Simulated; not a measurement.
# Rb2GeBr5Cl (vacancy-ordered double perovskite-derived) (I4mm): a band-gap study from PBE to G0W0 at the band limit, part 2 of 2

The study climbs from cheap functionals to G0W0 on Rb2GeBr5Cl (vacancy-ordered double perovskite-derived) (I4mm) and then asks what each convergence step is worth.

Density functionals, hybrids, G0W0, plane waves, PAW. Known limits of the many-body steps: not at the basis limit; no spin-orbit coupling.

So far. Step 3 (PBE bands): The gap is direct, at Γ. The relaxed cell has a = 7.591, c = 10.698 Å (conventional setting).

## 4. PBE+SOC

Spin-orbit coupling can split or shift the edges; a non-collinear run measures by how much.

This step: DFT, PBE with spin-orbit coupling, plane waves, PAW; PAW set soft_1.

Input file input.yaml:

```yaml
crystal:
  lattice:
    - [-3.7952591035, 3.7952591035, 5.3487544708]
    - [3.7952591035, -3.7952591035, 5.3487544708]
    - [3.7952591035, 3.7952591035, -5.3487544708]
  atoms:
    - { symbol: Rb, position: [0.2488435513, 0.7488435513, 0.5] }
    - { symbol: Rb, position: [0.7488435513, 0.2488435513, 0.5] }
    - { symbol: Ge, position: [-0.0027443698, -0.0027443698, 0.0] }
    - { symbol: Cl, position: [0.7787045271, 0.7787045271, 0.0] }
    - { symbol: Br, position: [0.2329323172, 0.7632493297, 0.0] }
    - { symbol: Br, position: [0.7632493297, 0.2329323172, 0.0] }
    - { symbol: Br, position: [0.2339894463, 0.2339894463, 0.0] }
    - { symbol: Br, position: [0.2329323172, 0.2329323172, 0.4696829876] }
    - { symbol: Br, position: [0.7632493297, 0.7632493297, 0.5303170124] }
kpoints:
  mp_grid: { grid: [4, 4, 4] }
  band_path:
    path:
      - [0.0, 0.0, 0.0]
      - [0.0, 0.0, 0.5]
      - [0.25, 0.25, 0.25]
      - [0.0, 0.5, 0.0]
      - [0.5, 0.5, -0.5]
      - [0.375, 0.625, -0.375]
      - [-0.375, 0.375, 0.375]
      - [-0.25, 0.25, 0.5]
    npoints: 1
hamiltonian:
  xc: pbe
  pseudopotentials: { kind: paw_fr, paw: { folder: soft_1 } }
scf:
  occupations: { method: fermi_dirac, width: 0.02 }
  n_extra_bands: 14
magnetization:
  noncollinear: true
  spin_orbit: true
output:
  eigenvalues: true
  forces: true
  stress: true
```

The run is started by

```console
> dft run input.yaml --threads 2 --pin off --max-ram 92160MiB --backend cuda --events-out ev --progress --plain --runs-dir out --devices 1 --max-vram 13GiB
```

Numbers of over 12 decimals in the logs are rounded to 6 here.

The program printed:

```text
[...]
GPUs: using 1 of 1 available (devices: 1).
[...]
non-collinear run that drives no moment, with spin-orbit: no starting moment large enough to seed its density (crystal.atoms[].spin), no starting occupations that ask for one, no magnetisation constraint and no magnetic field, so the semilocal B_xc is pinned to zero
[...]
k-point 0: bands = [... 70 lower, 2.1066, 2.1066, 2.1894, 2.1894, 3.0038, 3.0038, 6.7216, 6.7216, ... 10 higher]
  k-point 1: bands = [... 70 lower, 1.8486, 1.8602, 2.0399, 2.0453, 3.5270, 3.5447, 7.4154, 7.4284, ... 10 higher]
  k-point 2: bands = [... 70 lower, 1.5238, 1.5238, 2.0040, 2.0040, 3.9834, 3.9834, 7.7231, 7.7231, ... 10 higher]
  k-point 12: bands = [... 70 lower, 1.5578, 1.5578, 2.1082, 2.1082, 3.9064, 3.9064, 7.6553, 7.6553, ... 10 higher]
[key lines of the parts left out:]
SCF converged after 10 iterations
Magnetization: |M| = 0.0000 μB,  M = (+0.0000, +0.0000, +0.0000) μB
Free energy (F): -25838.433442 eV
Fermi energy:    2.598267 eV
P = ⅓ Tr σ = 0.0550 GPa (0.550 kbar)
```

Wall time 7.1 s (1 × NVIDIA H100 80GB HBM3 (shared by 6 runs) with 2 threads of AMD EPYC 7R13 (Zen 3), shared host); peak memory 1.2 GiB.

This step gave:

* pressure: 0.05502 GPa
* gap: 0.8144 eV
* valence top at: Γ
* conduction bottom at: Γ
* least direct gap: 0.8144 eV

The gap stands −0.05 eV against PBE.

## 5. HSE06

HSE06 mixes in a quarter of exact exchange at short range. Exchange couples all pairs of k points, which makes a full band path dear, so levels are read on the mesh and at chosen points.

This step: DFT, HSE06, plane waves, PAW; PAW set soft_1.

input.yaml: that of step 4 with these lines changed.

```diff
@@ -29,13 +29,8 @@
 hamiltonian:
-  xc: pbe
-  pseudopotentials: { kind: paw_fr, paw: { folder: soft_1 } }
+  xc: hse06
+  pseudopotentials: { kind: paw, paw: { folder: soft_1 } }
 scf:
-  occupations: { method: fermi_dirac, width: 0.02 }
-  n_extra_bands: 14
-magnetization:
-  noncollinear: true
-  spin_orbit: true
+  occupations: { method: fixed }
+  n_extra_bands: 7
 output:
   eigenvalues: true
-  forces: true
-  stress: true
```

The program printed:

```text
[...]
GPUs: using 1 of 1 available (devices: 1).
[...]
davidson cushion auto → on  (no smearing: the cushion is to keep the highest requested band from converging to the state above it; pin scf.eigensolver.cushion to override)
[...]
GPU FFT provider: cuFFT
GPU libraries: cuBLAS 13.8.2, cuFFT 12.4.0, cuSOLVER 12.3.4
Crystal: 9 atoms, lattice volume = 308.174 Å³
Basis set: ecut = 420 eV, 5977 PW (Γ)
[...]
E sigma→0 (E₀):  -25851.536922 eV
Fermi energy:    1.258919 eV
[...]
--- Band table (eV; the first three rows and the last of 13) ---
  k-point 0: bands = [... 33 lower, 0.7295, 1.1413, 1.1413, 1.2589, 3.1460, 7.0578, 7.6654, 7.6654, ... 3 higher]
  k-point 1: bands = [... 33 lower, 0.6538, 0.8261, 0.9192, 1.1288, 3.7164, 7.7762, 7.9621, 8.0001, ... 3 higher]
  k-point 2: bands = [... 33 lower, 0.4801, 0.5068, 0.6032, 1.1158, 4.2268, 8.2234, 8.4174, 8.5159, ... 3 higher]
  k-point 12: bands = [... 33 lower, 0.5571, 0.5571, 0.5985, 1.2384, 4.1421, 8.1929, 8.1929, 8.7287, ... 3 higher]
[key lines of the parts left out:]
Free energy (F): -25851.536922 eV
```

Run time: 54 s. Hardware: 1 × NVIDIA H100 80GB HBM3 (shared by 6 runs) with 2 threads; peak memory 1.6 GiB; 87 s of CPU time.

This step gave:

| Quantity | Value |
| --- | --- |
| gap | 1.887 eV |
| valence top at | Γ |
| conduction bottom at | Γ |
| least direct gap | 1.887 eV |

The gap stands +1.02 eV against PBE.

## 6. G0W0, 4×4×4 mesh, 392 empty bands, screening to 68 eV, PAW set soft_1 files

G0W0 replaces the xc potential by the self-energy, built once from these orbitals. Only a window of levels is corrected, while the sums run over the empty bands that the input names. This step takes PAW set soft_1 files.

This step: G0W0 on PBE, plane waves, PAW; PAW set soft_1.

input.yaml: that of step 5 with these lines changed.

```diff
@@ -17,15 +17,4 @@
   mp_grid: { grid: [4, 4, 4] }
-  band_path:
-    path:
-      - [0.0, 0.0, 0.0]
-      - [0.0, 0.0, 0.5]
-      - [0.25, 0.25, 0.25]
-      - [0.0, 0.5, 0.0]
-      - [0.5, 0.5, -0.5]
-      - [0.375, 0.625, -0.375]
-      - [-0.375, 0.375, 0.375]
-      - [-0.25, 0.25, 0.5]
-    npoints: 1
 hamiltonian:
-  xc: hse06
+  xc: pbe
   pseudopotentials: { kind: paw, paw: { folder: soft_1 } }
@@ -33,4 +22,7 @@
   occupations: { method: fixed }
-  n_extra_bands: 7
-output:
-  eigenvalues: true
+gw:
+  n_empty_bands: 392
+  ecut_chi: 68
+  qp_bands: [v3, c3]
+  qp_kpoints: band_edges
+  screening: { model: contour_deformation }
```

The program printed:

```text
GPUs: using 1 of 1 available (devices: 1).
[...]
GPU FFT provider: cuFFT
GPU libraries: cuBLAS 13.8.2, cuFFT 12.4.0, cuSOLVER 12.3.4
Crystal: 9 atoms, lattice volume = 308.174 Å³
Basis set: ecut = 420 eV, 5977 PW (Γ)
Bands: 46, of which v1, the nominal top of the filled ones, is band 37 counted from 1 (36 counted from 0)
Symmetry: 8 space group operations
[...]
k-points: 13 of 64 (time reversal used)
[...]
1    36      1.7850   -19.6141     2.7819   -15.7693  0.7537     0.6676     0.7222  root
[...]
12    37      2.0878   -20.0586     2.7174   -16.3067  0.7593     1.0097     1.0533  root
    12    38      3.8870   -12.8829    -2.5766   -16.5607  0.7733     5.0357     4.9883  root
    12    39      7.7156    -8.9119    -3.8912   -13.8466  0.7693     8.8102     8.7590  root
    12    40      7.7156    -8.9119    -3.8912   -13.8466  0.7693     8.8102     8.7590  root
[key lines of the parts left out:]
SCF converged after 10 iterations
Free energy (F): -25835.481146 eV
Fermi energy:    2.109141 eV
```

The job ended after 46 s (1 × NVIDIA H100 80GB HBM3 (shared by 6 runs) with 2 threads; peak memory 2.3 GiB; 67 s of CPU time).

Numbers from this step:

```
bands summed                                 : 429
RPA ε∞ on this mesh (eigenvalues)            : 3.068, 3.192, 3.192
plane waves in the screening matrix          : 395
G0W0 gap on the mesh                         : 2.800 eV
k of the valence top                         : 0, 0, 0
k of the conduction bottom                   : 0, 0, 0
starting gap on the mesh                     : 0.8633 eV
least direct G0W0 gap on the computed points : 2.800 eV
```

The gap on the mesh goes from 0.86 eV to 2.80 eV, a correction of +1.94 eV. Between the two edge states, bare exchange in place of the xc potential would open the gap by 6.88 eV, and correlation takes back 4.94 eV.

## 7. G0W0, 4×4×4 mesh, 1551 empty bands, screening to 170 eV, PAW set soft_1 files

Another rung: the empty bands reach about as high as the screening cutoff, so the two stay in balance.

input.yaml: that of step 6 with these lines changed.

```diff
@@ -23,4 +23,4 @@
 gw:
-  n_empty_bands: 392
-  ecut_chi: 68
+  n_empty_bands: 1551
+  ecut_chi: 170.0
   qp_bands: [v3, c3]
```

The program printed:

```text
GPUs: using 1 of 1 available (devices: 1).
[...]
GPU FFT provider: cuFFT
GPU libraries: cuBLAS 13.8.2, cuFFT 12.4.0, cuSOLVER 12.3.4
Crystal: 9 atoms, lattice volume = 308.174 Å³
Basis set: ecut = 420 eV, 5977 PW (Γ)
Bands: 46, of which v1, the nominal top of the filled ones, is band 37 counted from 1 (36 counted from 0)
Symmetry: 8 space group operations
[...]
k-points: 13 of 64 (time reversal used)
[...]
GPU buffer pool allocated for 157464 grid points (all kernels)
[...]
SCF iter   1: F=—  HF=-25838.308881 eV  |F-HF|=—  |Δ(HF+E_count)|=         —  Δρ=3.49e-2  dr2=5.77e0  ethr=3.10e-3  ⟨swp⟩=5.7  Hψ=2262  notcnv=0  defer=82
[...]
SCF iter  10: F=-25835.481146 eV  HF=-25835.481146 eV  |F-HF|=5.44e-8  |Δ(HF+E_count)|=   3.50e-7  Δρ=2.46e-6  dr2=2.88e-8  ethr=1.35e-10  ⟨swp⟩=18.1  Hψ=3380  notcnv=0
SCF 1 converged in 10 iterations: F = -25835.481146 eV  dr2 = 2.88e-8
[...]
G₀W₀ screening: q 1/13
[... further progress lines ...]
[...]
SCF converged after 10 iterations
Free energy (F): -25835.481146 eV
[...]
Internal energy: -25835.481146 eV  (E = F + TS)
E sigma→0 (E₀):  -25835.481146 eV
Fermi energy:    2.109141 eV
[...]
--- Band table (eV; the first three rows and the last of 13) ---
  k-point 0: bands = [... 33 lower, 1.5298, 2.0049, 2.0049, 2.1091, 2.9724, 6.7232, 7.2447, 7.2447, ... 5 higher]
  k-point 1: bands = [... 33 lower, 1.4554, 1.7059, 1.7850, 1.9926, 3.5134, 7.4281, 7.5120, 7.5526, ... 5 higher]
  k-point 2: bands = [... 33 lower, 1.3869, 1.4018, 1.4063, 1.9798, 3.9649, 7.7414, 7.9401, 8.0116, ... 5 higher]
  k-point 12: bands = [... 33 lower, 1.3704, 1.4172, 1.4172, 2.0878, 3.8870, 7.7156, 7.7156, 8.2267, ... 5 higher]
[...]
`?` marks the rows in doubt; gw_qp.tsv's column doubts and the gw_qp event give each row's grounds
[...]
0    35      2.0049   -20.1589     2.3953   -16.3474  0.7514     0.5014     0.5888  root
     0    36      2.0049   -20.1589     2.3953   -16.3474  0.7514     0.5014     0.5888  root
     0    37      2.1091   -20.1180     2.3159   -16.3691  0.7560     0.5924     0.6762  root
     0    38      2.9724   -11.5660    -2.6230   -14.6933  0.7830     3.4804     3.4767  root
     0    39      6.7232    -4.3573    -3.3511    -8.1095  0.8372     7.1283     7.1243  root
     0    40      7.2447    -8.1661    -3.9132   -12.7548  0.7808     7.9317     7.9201  root
     1    35      1.7059   -19.7166     2.5055   -15.8056  0.7461     0.1872     0.3004  root ?
     1    36      1.7850   -19.6141     2.4225   -15.7693  0.7505     0.2540     0.3628  root ?
     1    37      1.9926   -20.1314     2.4003   -16.3155  0.7512     0.4890     0.5770  root
     1    38      3.5134   -12.3831    -2.7981   -15.7440  0.7760     4.0827     4.0760  root
     1    39      7.4281    -4.9630    -3.4354    -8.8309  0.8234     7.8647     7.8606  root
     1    40      7.5120    -8.6204    -4.0702   -13.3915  0.7730     8.2290     8.2130  root
     2    35      1.4018   -19.1625     2.6037   -15.1478  0.7419    -0.1573    -0.0092  root ?
     2    36      1.4063   -19.3449     2.2810   -15.7531  0.7419    -0.0046     0.0955  root ?
     2    37      1.9798   -20.1042     2.4055   -16.2836  0.7509     0.4761     0.5647  root
     2    38      3.9649   -12.9027    -3.0611   -16.6212  0.7674     4.6358     4.6223  root
     2    39      7.7414    -8.8475    -4.2346   -13.8057  0.7649     8.4865     8.4651  root
     2    40      7.9401    -8.0758    -4.2302   -13.0051  0.7643     8.6605     8.6392  root
     3    35      1.8639   -19.9140     2.3993   -16.1193  0.7491     0.3713     0.4685  root
     3    36      1.8917   -19.9630     2.4092   -16.1495  0.7497     0.3902     0.4874  root
     3    37      1.9733   -19.9439     2.3500   -16.1647  0.7535     0.4557     0.5441  root
     3    38      3.3728   -12.1743    -2.7478   -15.4696  0.7780     3.9258     3.9202  root
     3    39      7.0332    -7.7977    -3.8276   -12.2465  0.7920     7.6683     7.6544  root
     3    40      7.2640    -4.8376    -3.4241    -8.6953  0.8249     7.7015     7.6976  root
     4    35      1.5713   -19.4805     2.4944   -15.5966  0.7440     0.0606     0.1819  root ?
     4    36      1.6379   -19.5061     2.4586   -15.6419  0.7468     0.1157     0.2324  root ?
     4    37      1.8760   -19.9591     2.4297   -16.1245  0.7491     0.3723     0.4711  root
     4    38      3.8519   -12.7613    -3.0006   -16.4020  0.7697     4.5036     4.4921  root
     4    39      7.2704    -8.0419    -3.9420   -12.6145  0.7809     7.9133     7.9011  root
     4    40      8.0191    -8.7860    -4.3119   -13.8226  0.7593     8.7697     8.7438  root
[...]
5    36      1.7892   -19.8307     2.4172   -16.0204  0.7475     0.2942     0.3961  root ?
[...]
6    35      1.6816   -19.5909     2.4943   -15.6915  0.7463     0.1598     0.2764  root ?
[...]
6    37      1.8294   -19.7912     2.4351   -15.9335  0.7502     0.3017     0.4068  root ?
[...]
7    35      1.3997   -19.1500     2.6038   -15.1354  0.7418    -0.1592    -0.0110  root ?
     7    36      1.7304   -19.7790     2.5061   -15.8656  0.7462     0.2112     0.3231  root ?
     7    37      1.7304   -19.7790     2.5061   -15.8656  0.7462     0.2112     0.3231  root ?
[...]
8    35      1.7188   -19.7121     2.4969   -15.8122  0.7461     0.2031     0.3159  root ?
     8    36      1.7188   -19.7121     2.4969   -15.8122  0.7461     0.2031     0.3159  root ?
[...]
9    35      1.5481   -19.4650     2.5241   -15.5568  0.7425     0.0390     0.1640  root ?
     9    36      1.6120   -19.5846     2.4951   -15.7027  0.7438     0.1070     0.2251  root ?
[...]
10    35      1.6302   -19.5920     2.5313   -15.6624  0.7445     0.1118     0.2319  root ?
    10    36      1.7870   -19.8423     2.4808   -15.9521  0.7473     0.2702     0.3777  root ?
[...]
10    40      7.9156    -6.4578    -3.7957   -10.8160  0.7983     8.4879     8.4779  root
    11    35      1.3748   -19.3414     2.6696   -15.2730  0.7387    -0.1711    -0.0239  root ?
    11    36      1.7245   -19.7280     2.4908   -15.8363  0.7460     0.2119     0.3237  root ?
    11    37      1.8008   -19.6682     2.4249   -15.8199  0.7505     0.2695     0.3774  root ?
    11    38      3.9390   -12.9102    -3.0509   -16.6215  0.7674     4.6128     4.5995  root
    11    39      7.5580    -8.5230    -4.0683   -13.2498  0.7721     8.2317     8.2164  root
    11    40      7.8894    -8.9937    -4.3243   -14.0496  0.7587     8.6465     8.6210  root
    12    35      1.4172   -19.3473     2.4077   -15.5667  0.7440    -0.0636     0.0444  root ?
    12    36      1.4172   -19.3473     2.4077   -15.5667  0.7440    -0.0636     0.0444  root ?
    12    37      2.0878   -20.0586     2.3201   -16.3067  0.7557     0.5713     0.6560  root
    12    38      3.8870   -12.8829    -3.0234   -16.5607  0.7682     4.5541     4.5415  root
    12    39      7.7156    -8.9119    -4.2119   -13.8466  0.7659     8.4592     8.4384  root
    12    40      7.7156    -8.9119    -4.2119   -13.8466  0.7659     8.4592     8.4384  root
```

The job ended after 5.6 min (1 × NVIDIA H100 80GB HBM3 (shared by 6 runs) with 2 threads; peak memory 11 GiB).

Numbers from this step:

```
bands summed                                 : 1588
RPA ε∞ on this mesh (eigenvalues)            : 3.057, 3.182, 3.182
plane waves in the screening matrix          : 1471
q-points in the mesh                         : 64
G0W0 gap on the mesh                         : 2.800 eV
k of the valence top                         : 0, 0, 0
k of the conduction bottom                   : 0, 0, 0
starting gap on the mesh                     : 0.8633 eV
Z at the valence top                         : 0.7560
Z at the conduction bottom                   : 0.7830
least direct G0W0 gap on the computed points : 2.800 eV
```

Against the run with 4×4×4 mesh, 392 empty bands, screening to 68 eV, PAW set soft_1 files, the gap moves by +0.0003 eV.

Limits: finite bands, cutoff and mesh; no spin-orbit coupling. v1 is the top filled band, c1 the lowest empty one. The levels before and after the correction (eV, zero at the valence-band top of each column):

|  | conduction bottom | valence top |
| --- | --- | --- |
| Kohn-Sham | 0.86 | 0.00 |
| G0W0 | 2.80 | 0.00 |

```csv
,level,occupation,energy (eV)
Kohn-Sham,Γ v3-v2,2,-0.104
Kohn-Sham,Γ v1,2,0.000
Kohn-Sham,Γ c1,0,0.863
Kohn-Sham,Γ c2,0,4.614
Kohn-Sham,Γ c3,0,5.136
G0W0,Γ v3-v2,2,-0.087
G0W0,Γ v1,2,0.000
G0W0,Γ c1,0,2.800
G0W0,Γ c2,0,6.448
G0W0,Γ c3,0,7.244
```

How the two edges are built up, in eV (the quasiparticle level is the starting level plus Σx plus Σc less Vxc):

```
       run               edge  start      Σx     Σc     Vxc     Z    QP
 429 bands        valence top   2.11  -20.12   2.72  -16.37  0.76  1.08
 429 bands  conduction bottom   2.97  -11.57  -2.22  -14.69  0.79  3.88
1588 bands        valence top   2.11  -20.12   2.32  -16.37  0.76  0.68
1588 bands  conduction bottom   2.97  -11.57  -2.62  -14.69  0.78  3.48
```

## 8. The ladder

Times are wall times on 1 × NVIDIA H100 80GB HBM3 (shared by 6 runs) with 2 threads of AMD EPYC 7R13 (Zen 3), shared host, good to a factor of about two. G0W0 rows are gaps on the mesh, lowered by the amount that the mesh misses the start's edges, a rough step that assumes the same correction there.

| level | gap (eV) | least direct gap (eV) | time |
| --- | --- | --- | --- |
| PBE | 0.86 | 0.86 | 7.6 s |
| PBE+SOC | 0.81 | 0.81 | 7.1 s |
| HSE06 | 1.89 | 1.89 | 54 s |
| G0W0@PBE (392 empty bands) | 2.80 | - | 46 s |
| G0W0@PBE (1551 empty bands) | 2.80 | - | 5.6 min |

## 9. Adding up the best estimate

```csv
term,eV,running total (eV)
"G0W0 on the mesh, top rung",2.800,2.800
"to the limit, by a line in one over the bands through the two top rungs",+0.0001,2.801
"spin-orbit change, from PBE",−0.049,2.752
```

## 10. Results

| Property | Result |
| --- | --- |
| PBE gap | 0.86 eV, direct |
| HSE06 | 1.89 eV |
| G0W0, top rung on the mesh | 2.80 eV |
| best estimate, G0W0@PBE with spin-orbit change | 2.75 eV |
| GW settings of the top rung | 4×4×4 mesh, 1551 empty bands, screening to 170 eV, PAW set soft_1 files |
| known limits | one-shot GW, static lattice; one k mesh, untested |

The best estimate for G0W0@PBE is 2.75 eV, direct on the mesh, against 0.81 eV at the start (both with spin-orbit coupling). The limit rests on the two highest rungs, unchecked by another pair. Among the functionals HSE06 comes nearest: −0.91 eV from the estimate without its spin-orbit term (2.80 eV). All runs took 7.8 min, 82 % of it in G0W0.

[Paths, hosts, dates, memory and timing lines, banners, echoed tables and standing remarks are left out of the program output.]

[Logs are printed without paths, hosts, clocks, repeated set-up lines and the standing remarks that a program may print on its own settings, such as how far it seeks lower states.]

[Runs of the session that timed out or met a known fault of the program may be left out.]

[Cells called generated may have been cut or substituted from an entry of the Crystallography Open Database or the Materials Project.]

[Hosts, paths, dates, database ids (printed as entryN), source tags and the programs' standing remarks are cut or masked in the printed files.]
